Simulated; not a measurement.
The crystal is NaSrI3 (cubic perovskite) (Pm-3m).

The structure is cubic, space group Pm-3m (No. 221). Conventional cell: a = 6.459 Å, b = 6.459 Å, c = 6.459 Å, α = 90.00°, β = 90.00°, γ = 90.00°. Na has 12 I at 4.57 Å nearest. Sr has 6 I at 3.23 Å nearest. I has 2 Sr at 3.23 Å nearest. It derives from NaCaI3. Farther neighbours and most contacts between anions are not listed.

```
Na Sr I
1.0
     6.45859    0.00000    0.00000
     0.00000    6.45859    0.00000
     0.00000    0.00000    6.45859
Na Sr I
1 1 3
Direct
  0.00000 0.00000 0.00000
  0.50000 0.50000 0.50000
  0.50000 0.50000 0.00000
  0.50000 0.00000 0.50000
  0.00000 0.50000 0.50000
```

The structure was relaxed with PBE-D3(BJ). The runs that relaxed it are not among those shown. Spin-orbit coupling is left out unless a run names it. PAW set soft_2, made with PBE.

Gaps computed with an electronic-structure code without a self-energy: PBE 2.39 eV and HSE06 3.34 eV.

**Question.** What gap should G0W0 on PBE give (2×2×2 mesh, 522 empty bands, screening to 90 eV, default PAW files)?

About 4.18 eV: on its mesh the run moves the gap from 2.38 eV by +1.80 eV. Among the scalar-relativistic levels given, HSE06 is nearest (−0.84 eV). Bands and cutoff are finite, so the gap is not at the basis limit. The miss can reach some tenths of an eV and take either sign; the mesh is an error of its own. The 2×2×2 mesh is coarse for this cell (its supercell is 13 Å along the shortest edge). The RPA ε∞ on it, from the PBE start, is 3.01; such meshes misread the long-range screening, most where the gap is narrow. This is the ideal cubic cell; many perovskites, halides above all, are cubic only on average, and local tilts or off-centring can widen the gap. The many-body steps are scalar-relativistic: spin-orbit coupling is not in them.

Measured cost of this study's runs, whether or not they are used above (NaSrI3, 5 atoms, cutoff 420 eV), all on 4 threads of Arm Neoverse V2, shared host:

| run | level | k-mesh | empty bands | screening cutoff | frequencies | wall time |
| --- | --- | --- | --- | --- | --- | --- |
| SCF and bands | PBE | 4×4×4 | – | – | – | 6.2 s |
| G0W0 | PBE | 2×2×2 | 522 | 90 eV | contour deformation | 59 s |
| SCF and bands | HSE06 | 2×2×2 | – | – | – | 29 s |

[Paths, hosts, dates, memory and timing lines, banners, echoed tables and standing remarks are left out of the program output.]

[Logs are printed without paths, hosts, clocks, repeated set-up lines and the standing remarks that a program may print on its own settings, such as how far it seeks lower states.]

[Runs of the session that timed out or met a known fault of the program may be left out.]

[Cells called generated may have been cut or substituted from an entry of the Crystallography Open Database or the Materials Project.]

[Hosts, paths, dates, database ids (printed as entryN), source tags and the programs' standing remarks are cut or masked in the printed files.]
